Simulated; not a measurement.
# Stack of 2H-WS2 under Ta2CCl2 MXene, unshifted in a perpendicular field, part 4 of 5

What dipole does a perpendicular field induce in the stack of 2H-WS2 under Ta2CCl2 MXene, unshifted? A positive field points along +c.

Plane-wave DFT, PBE-D3(BJ), built-in PAW (the session's first sound run).

So far. Step 14 (Same geometry, cutoff 420 eV, functional LDA (run 2)): The dipole is -0.0548 e·Å. Step 15 (Response at this level): The induced dipole is that of a conductor 13.70 Å thick.

## (16) Same geometry, cutoff 420 eV, functional PBE

This step: plane-wave DFT, PBE, built-in PAW.

The geometry is kept and the functional is PBE; other changes against the main runs: SCF threshold 1.0e-10 → 1.0e-09 eV, k-mesh 18×18×1 → 6×6×1 and no dispersion term, which doesn't act on the electrons.

input.yaml

```yaml
crystal:
  lattice:
    - [3.233708859, 0.0, 0.0]
    - [-1.6168544295, 2.8004740204, 0.0]
    - [0.0, 0.0, 30.3839760579]
  atoms:
    - { symbol: S, position: [0.3333333333, 0.6666666667, 0.2962087642] }
    - { symbol: W, position: [0.0, 0.0, 0.3471948574] }
    - { symbol: S, position: [0.3333333333, 0.6666666667, 0.3980967971] }
    - { symbol: Cl, position: [0.3333333333, 0.6666666667, 0.5115932127] }
    - { symbol: Ta, position: [0.6666666667, 0.3333333333, 0.5715102248] }
    - { symbol: C, position: [0.0, 0.0, 0.6075533383] }
    - { symbol: Ta, position: [0.3333333333, 0.6666666667, 0.6434635715] }
    - { symbol: Cl, position: [0.6666666667, 0.3333333333, 0.7037912358] }
kpoints:
  mp_grid: { grid: [6, 6, 1] }
hamiltonian:
  xc: pbe
scf:
  occupations: { method: fermi_dirac, width: 0.02585 }
  convergence: { dr2_threshold: 1.0e-09 }
efield:
  axis: 3
  dipole_correction: true
  ramp_position: 0.9579
  ramp_width: 0.0833
  amplitude: 0.1
output:
  write_potential: true
  write_density: true
  volumetric_format: npy
```

Command:

```sh
dft run input.yaml --threads 4 --pin off --max-ram 6144MiB --backend cpu --events-out ev --progress --plain --runs-dir out
```

Numbers of over 12 decimals in the logs are rounded to 6 here.

The program printed:

```text
[...]
Crystal: 8 atoms, lattice volume = 275.155 Å³
Basis set: ecut = 420 eV, 5477 PW (Γ)
Bands: 43, of which v1, the nominal top of the filled ones, is band 35 counted from 1 (34 counted from 0)
Symmetry: 6 space group operations
[...]
k-points: 7 of 36 (time reversal used)
[...]
k-point 0: bands = [... 31 lower, 1.0794, 2.9151, 2.9805, 2.9805, 3.9521, 5.5039, 5.5039, 5.7167, ... 4 higher]
  k-point 1: bands = [... 31 lower, 1.4233, 2.2693, 2.5093, 3.6549, 4.1415, 5.1025, 5.3125, 5.4027, ... 4 higher]
  k-point 2: bands = [... 31 lower, 0.9579, 1.0793, 1.6351, 4.7612, 5.0931, 5.1870, 5.3431, 5.8606, ... 4 higher]
  k-point 6: bands = [... 31 lower, 0.5183, 2.7108, 3.6315, 4.0933, 4.1038, 4.3236, 6.1758, 6.2167, ... 4 higher]
[key lines of the parts left out:]
SCF converged after 15 iterations
Free energy (F): -34470.273982 eV
Fermi energy:    4.260502 eV
Dipole field:    D = 0.054743 V/Å  (p = 0.083243 e·Å, saw-weighted, corrected)
```

Run time: 4.1 s. Hardware: 4 threads of Arm Neoverse V1, shared host; peak memory 0.63 GiB.

The dipole is 0.0832 e·Å.

## (17) Same geometry, cutoff 420 eV, functional PBE (run 2)

The same run in the opposite field.

input.yaml: that of step 16 with these lines changed.

```diff
@@ -26,3 +26,3 @@
   ramp_width: 0.0833
-  amplitude: 0.1
+  amplitude: -0.1
 output:
```

The program printed:

```text
[...]
Crystal: 8 atoms, lattice volume = 275.155 Å³
Basis set: ecut = 420 eV, 5477 PW (Γ)
Bands: 43, of which v1, the nominal top of the filled ones, is band 35 counted from 1 (34 counted from 0)
Symmetry: 6 space group operations
[...]
k-points: 7 of 36 (time reversal used)
[...]
k-point 0: bands = [... 31 lower, 1.0457, 2.9527, 2.9527, 2.9764, 3.9223, 5.5601, 5.5601, 5.7440, ... 4 higher]
  k-point 1: bands = [... 31 lower, 1.4886, 2.2406, 2.5668, 3.6263, 4.1103, 5.1194, 5.3392, 5.4602, ... 4 higher]
  k-point 2: bands = [... 31 lower, 1.0149, 1.0838, 1.6908, 4.7297, 5.0649, 5.2415, 5.3947, 5.8354, ... 4 higher]
  k-point 6: bands = [... 31 lower, 0.5817, 2.7653, 3.5992, 4.0597, 4.0778, 4.3751, 6.1815, 6.2377, ... 4 higher]
[key lines of the parts left out:]
SCF converged after 15 iterations
Free energy (F): -34470.271139 eV
Fermi energy:    4.269948 eV
Dipole field:    D = -0.035566 V/Å  (p = -0.054082 e·Å, saw-weighted, corrected)
```

Run time: 4.2 s. Hardware: 4 threads; peak memory 0.63 GiB.

The dipole is -0.0541 e·Å.

## (18) Response at this level

This step: plane-wave DFT, PBE, built-in PAW; response to a field along the normal, atoms held.

The induced dipole is that of a conductor 13.72 Å thick.

## (19) Same geometry, cutoff 500 eV, functional r2SCAN

This step: plane-wave DFT, r2SCAN, built-in PAW.

The geometry is kept and the functional is r2SCAN; other changes against the main runs: SCF threshold 1.0e-10 → 1.0e-09 eV, cutoff 420 → 500, k-mesh 18×18×1 → 6×6×1 and no dispersion term, which doesn't act on the electrons.

input.yaml: that of step 17 with these lines changed.

```diff
@@ -17,3 +17,3 @@
 hamiltonian:
-  xc: pbe
+  xc: r2scan
 scf:
@@ -26,3 +26,3 @@
   ramp_width: 0.0833
-  amplitude: -0.1
+  amplitude: 0.1
 output:
```

The program printed:

```text
[...]
Crystal: 8 atoms, lattice volume = 275.155 Å³
Basis set: ecut = 500 eV, 6933 PW (Γ), exchange–correlation on 96×96×900 points (64 copies of the dense FFT grid, shifted against one another)
Bands: 43, of which v1, the nominal top of the filled ones, is band 35 counted from 1 (34 counted from 0)
Symmetry: 6 space group operations
[...]
k-points: 7 of 36 (time reversal used)
[...]
k-point 0: bands = [... 31 lower, 0.7311, 2.7687, 2.8423, 2.8423, 3.9052, 5.5242, 5.5242, 5.7165, ... 4 higher]
  k-point 1: bands = [... 31 lower, 1.1566, 2.1060, 2.3448, 3.5378, 4.0940, 5.1157, 5.3495, 5.3900, ... 4 higher]
  k-point 2: bands = [... 31 lower, 0.6861, 0.8651, 1.4413, 4.7637, 5.0385, 5.1685, 5.3338, 5.9255, ... 4 higher]
  k-point 6: bands = [... 31 lower, 0.2143, 2.5398, 3.5381, 4.0318, 4.0451, 4.2637, 6.2168, 6.3127, ... 4 higher]
[key lines of the parts left out:]
SCF converged after 17 iterations
Free energy (F): -34524.225787 eV
Fermi energy:    4.203026 eV
Dipole field:    D = 0.055792 V/Å  (p = 0.084838 e·Å, saw-weighted, corrected)
```

The job ended after 10 s (4 threads; peak memory 1.1 GiB; 39 s of CPU time).

The dipole is 0.0848 e·Å.

## (20) Same geometry, cutoff 500 eV, functional r2SCAN (run 2)

The same run in the opposite field.

input.yaml: that of step 19 with these lines changed.

```diff
@@ -26,3 +26,3 @@
   ramp_width: 0.0833
-  amplitude: 0.1
+  amplitude: -0.1
 output:
```

The program printed:

```text
[...]
Crystal: 8 atoms, lattice volume = 275.155 Å³
Basis set: ecut = 500 eV, 6933 PW (Γ), exchange–correlation on 96×96×900 points (64 copies of the dense FFT grid, shifted against one another)
Bands: 43, of which v1, the nominal top of the filled ones, is band 35 counted from 1 (34 counted from 0)
Symmetry: 6 space group operations
[...]
k-points: 7 of 36 (time reversal used)
[...]
k-point 0: bands = [... 31 lower, 0.7481, 2.8192, 2.8192, 2.8290, 3.8794, 5.5774, 5.5774, 5.7679, ... 4 higher]
  k-point 1: bands = [... 31 lower, 1.2204, 2.0817, 2.4011, 3.5138, 4.0670, 5.1425, 5.3643, 5.4456, ... 4 higher]
  k-point 2: bands = [... 31 lower, 0.7374, 0.8524, 1.4954, 4.7365, 5.0148, 5.2211, 5.3855, 5.9021, ... 4 higher]
  k-point 6: bands = [... 31 lower, 0.2758, 2.5921, 3.5100, 4.0026, 4.0235, 4.3144, 6.2757, 6.2817, ... 4 higher]
[key lines of the parts left out:]
SCF converged after 17 iterations
Free energy (F): -34524.222579 eV
Fermi energy:    4.214113 eV
Dipole field:    D = -0.034284 V/Å  (p = -0.052133 e·Å, saw-weighted, corrected)
```

Wall time 10 s (4 threads); peak memory 1.1 GiB; 40 s of CPU time.

The dipole is -0.0521 e·Å.

## (21) Response at this level

This step: plane-wave DFT, r2SCAN, built-in PAW; response to a field along the normal, atoms held.

The induced dipole is that of a conductor 13.68 Å thick.

## (22) Same geometry, cutoff 420 eV, functional HSE06

This step: plane-wave DFT, HSE06, built-in PAW.

The geometry is kept and the functional is HSE06; other changes against the main runs: SCF threshold 1.0e-10 → 1.0e-09 eV, k-mesh 18×18×1 → 6×6×1 and no dispersion term, which doesn't act on the electrons.

input.yaml: that of step 20 with these lines changed.

```diff
@@ -17,3 +17,3 @@
 hamiltonian:
-  xc: r2scan
+  xc: hse06
 scf:
@@ -26,3 +26,3 @@
   ramp_width: 0.0833
-  amplitude: -0.1
+  amplitude: 0.1
 output:
```

The program printed:

```text
[...]
Crystal: 8 atoms, lattice volume = 275.155 Å³
Basis set: ecut = 420 eV, 5477 PW (Γ)
Bands: 43, of which v1, the nominal top of the filled ones, is band 35 counted from 1 (34 counted from 0)
Symmetry: 6 space group operations
[...]
k-points: 7 of 36 (time reversal used)
[...]
k-point 1: bands = [... 31 lower, 0.6692, 1.8742, 1.9833, 3.4922, 4.1177, 5.3183, 5.5971, 5.6165]
  k-point 2: bands = [... 31 lower, 0.1763, 0.5025, 1.0047, 4.9213, 5.2275, 5.3710, 5.5359, 6.2571]
  k-point 6: bands = [... 31 lower, -0.3576, 2.2614, 3.4493, 4.0531, 4.0631, 4.3182, 6.5143, 6.6635]
  guard bands above this table: 4 of the run's 43 bands. The solve was not asked for them (output.publish_guard_bands: true or output.eigenvalues: true publishes all)
[key lines of the parts left out:]
Free energy (F): -34474.962559 eV
Fermi energy:    4.241620 eV
Dipole field:    D = 0.049884 V/Å  (p = 0.075854 e·Å, saw-weighted, corrected)
```

It took 59 s on 4 threads; peak memory 3.9 GiB.

The dipole is 0.0759 e·Å.

## (23) Same geometry, cutoff 420 eV, functional HSE06 (run 2)

The same run in the opposite field.

input.yaml: that of step 22 with these lines changed.

```diff
@@ -26,3 +26,3 @@
   ramp_width: 0.0833
-  amplitude: 0.1
+  amplitude: -0.1
 output:
```

The program printed:

```text
[...]
Crystal: 8 atoms, lattice volume = 275.155 Å³
Basis set: ecut = 420 eV, 5477 PW (Γ)
Bands: 43, of which v1, the nominal top of the filled ones, is band 35 counted from 1 (34 counted from 0)
Symmetry: 6 space group operations
[...]
k-points: 7 of 36 (time reversal used)
[...]
--- Band table (eV; the first three rows and the last of 7) ---
  k-point 0: bands = [... 31 lower, 0.3681, 2.5528, 2.6335, 2.6335, 3.7940, 5.8601, 5.8601, 6.0467]
  k-point 1: bands = [... 31 lower, 0.7692, 1.8159, 2.0780, 3.4331, 4.0548, 5.3830, 5.6239, 5.6918]
  k-point 2: bands = [... 31 lower, 0.2711, 0.4494, 1.0987, 4.8606, 5.1686, 5.4631, 5.6251, 6.2065]
  k-point 6: bands = [... 31 lower, -0.2597, 2.3533, 3.3865, 3.9878, 4.0074, 4.4163, 6.5990, 6.6119]
[...]
[key lines of the parts left out:]
Free energy (F): -34474.960891 eV
Fermi energy:    4.259045 eV
Dipole field:    D = -0.037683 V/Å  (p = -0.057301 e·Å, saw-weighted, corrected)
```

It took 59 s on 4 threads; peak memory 3.9 GiB.

The dipole is -0.0573 e·Å.

## (24) Side by side

Times are for 4 threads of Arm Neoverse V1, shared host. Results by setting:

| no. | functional | field | dipole along the normal (e·Å) | time | memory (GiB) |
| --- | --- | --- | --- | --- | --- |
| 1 | lda | 0.1 V/Å | 0.08234 | 4 s | 0.62 |
| 2 | lda | -0.1 V/Å | -0.05476 | 4.2 s | 0.62 |
| 3 | pbe | 0.1 V/Å | 0.08324 | 4.1 s | 0.63 |
| 4 | pbe | -0.1 V/Å | -0.05408 | 4.2 s | 0.63 |
| 5 | r2scan | 0.1 V/Å | 0.08484 | 10 s | 1.1 |
| 6 | r2scan | -0.1 V/Å | -0.05213 | 10 s | 1.1 |
| 7 | hse06 | 0.1 V/Å | 0.07585 | 59 s | 3.9 |
| 8 | hse06 | -0.1 V/Å | -0.05730 | 59 s | 3.9 |

## (25) Response at this level

This step: plane-wave DFT, HSE06, built-in PAW; response to a field along the normal, atoms held.

The induced dipole is that of a conductor 13.30 Å thick.

## (26) Varying the input: scf.occupations.width = 0.01

This step: plane-wave DFT, PBE-D3(BJ), built-in PAW.

A run with a changed input: it repeats the earlier run at 0.05 V/Å with scf.occupations.width from 0.02585 to 0.01.

input.yaml, the sections that differ from step 23:

```yaml
kpoints:
  mp_grid: { grid: [18, 18, 1] }
  band_path:
    path: [[0, 0, 0], [0.5, 0, 0], [0.33333333, 0.33333333, 0], [0, 0, 0]]
    npoints: 16
hamiltonian:
  xc: pbe
  dispersion: d3bj
scf:
  occupations: { method: fermi_dirac, width: 0.01 }
  convergence: { dr2_threshold: 1.0e-10 }
efield:
  axis: 3
  dipole_correction: true
  ramp_position: 0.97
  ramp_width: 0.06
  amplitude: 0.05
# crystal, output: as in step 23
```

The program printed:

```text
[...]
Crystal: 8 atoms, lattice volume = 275.155 Å³
Basis set: ecut = 420 eV, 5477 PW (Γ)
Bands: 43, of which v1, the nominal top of the filled ones, is band 35 counted from 1 (34 counted from 0)
Symmetry: 6 space group operations
[...]
k-points: 37 of 324 (time reversal used)
[...]
SCF iter   1: F=—  HF=-34477.219784 eV  |F-HF|=—  |Δ(HF+E_count)|=         —  Δρ=5.43e-2  dr2=1.94e1  ethr=3.10e-3  p=0.036 e·Å  D=2.38e-2 V/Å  ΔV_dip=-0.72 eV  dr2_dipole=1.79e-3  V_vac-E_F(+/−)=6.52/5.85 eV  ⟨swp⟩=8.9  Hψ=8350  notcnv=0
[...]
SCF iter  21: F=-34472.982737 eV  HF=-34472.982737 eV  |F-HF|=6.55e-11  |Δ(HF+E_count)|=  1.46e-11  Δρ=3.54e-8  dr2=1.37e-11  ethr=1.00e-12  p=0.060 e·Å  D=3.92e-2 V/Å  ΔV_dip=-1.19 eV  dr2_dipole=3.79e-13  V_vac-E_F(+/−)=3.90/3.70 eV  ⟨swp⟩=12.4  Hψ=4778  notcnv=0
SCF 1 converged in 21 iterations: F = -34472.982737 eV  dr2 = 1.37e-11
[...]
SCF converged after 21 iterations
Free energy (F): -34472.982737 eV
[...]
Internal energy: -34472.982182 eV  (E = F + TS)
E sigma→0 (E₀):  -34472.982460 eV
Entropy (-TS):   -0.000555 eV (-0.069 meV/atom)
Fermi energy:    4.601743 eV
Dipole field:    D = 0.039218 V/Å  (p = 0.059635 e·Å, saw-weighted, corrected)
Work function:   not extracted (applied field tilts the vacuum); planar V_es + V_field profile in the machine report
[...]
--- Band table (eV; the first three rows and the last of 37) ---
  k-point 0: bands = [... 31 lower, 1.1129, 2.8488, 2.8488, 3.0424, 3.8316, 5.6298, 5.6298, 5.6615, ... 4 higher]
  k-point 1: bands = [... 31 lower, 1.3717, 2.7777, 2.9381, 3.0072, 3.8544, 5.4786, 5.5904, 5.6581, ... 4 higher]
  k-point 2: bands = [... 31 lower, 1.5413, 2.5323, 2.8835, 3.1774, 3.9241, 5.2432, 5.5083, 5.5395, ... 4 higher]
  k-point 36: bands = [... 31 lower, 0.6432, 2.8429, 3.5085, 3.9570, 3.9734, 4.4597, 6.1011, 6.3034, ... 4 higher]
```

Wall time 31 s (4 threads); peak memory 0.89 GiB.

This step gave:

| Quantity | Value |
| --- | --- |
| energy at zero smearing | -34472.9825 eV |
| dipole along the normal | 0.05964 e·Å |

The electronic bands at the labelled points (eV, zero at the Fermi level):

```csv
point,band 32,band 33,band 34,band 35,band 36,band 37,band 38,band 39
Γ,-3.49,-1.75,-1.75,-1.56,-0.77,1.03,1.03,1.06
halfway,-3.27,-3.12,-2.48,-0.41,-0.38,0.53,0.75,0.80
M,-3.69,-3.16,-2.60,0.90,1.36,1.49,1.61,1.71
halfway,-3.74,-2.80,-2.19,0.17,0.58,0.86,1.63,1.66
K,-3.96,-1.76,-1.09,-0.64,-0.63,-0.14,1.50,1.70
halfway,-3.04,-2.56,-2.50,-1.54,0.31,0.58,1.00,1.14
Γ,-3.49,-1.75,-1.75,-1.56,-0.77,1.03,1.03,1.06
```

```
                     quantity  this run  earlier run  difference
dipole along the normal (e·Å)   0.05964      0.06090     -0.0013
```

It moves by -0.00126 e·Å.

Of the bands kept, 3 cross the Fermi level on this path.

(Part 4 of 5 ends here.)

[Logs are printed without paths, hosts, clocks, repeated set-up lines and the standing remarks that a program may print on its own settings, such as how far it seeks lower states.]

[Hosts, paths, dates, database ids (printed as entryN), source tags and the programs' standing remarks are cut or masked in the printed files.]

[Maps of the electrostatic potential energy from the program leave out the sawtooth potential of an applied field or a dipole correction, so their vacuum need not be flat; planar profiles and work functions include it.]
